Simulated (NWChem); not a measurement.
System: C2H5FOSi; SMILES C([C@H](F)[SiH3])=O

```xyz
10

O      0.8076     1.9865     0.0909
C     -0.2042     1.3684     0.2813
C     -0.5082     0.0411    -0.3578
F     -1.7348    -0.4131     0.0811
Si     0.8353    -1.2807     0.0232
H     -1.0157     1.7236     0.9702
H     -0.5477     0.1917    -1.4539
H      0.3657    -2.5731    -0.5513
H      0.9798    -1.4006     1.5021
H      2.1219    -0.8647    -0.6001
```
Atoms are numbered in this order, from 1.

Computed with NWChem. Pople sets run with spherical d functions. Geometry: optimised at PBE0/def2-SVP. Level: PBE0/6-31G* with SMD (1 M gas to 1 M solution), gas-phase geometry. Reactions with the solvent are ignored.

| solvent | dielectric constant | solvation free energy (kcal/mol) | cavity-dispersion-structure term (kcal/mol) | dipole in solution (D) |
|---|---|---|---|---|
| water | 78.4 | -1.3 | 4.8 | 1.77 |
| benzene | 2.27 | -3.2 | -1.0 | 1.37 |
| cyclohexanone | 15.6 | -4.0 | -0.1 | 1.47 |
| diethyl ether | 4.24 | -4.3 | -1.2 | 1.42 |
| dimethyl sulfoxide | 46.8 | -3.7 | 0.4 | 1.48 |
| 1-propanol | 20.5 | -3.8 | 1.8 | 1.69 |
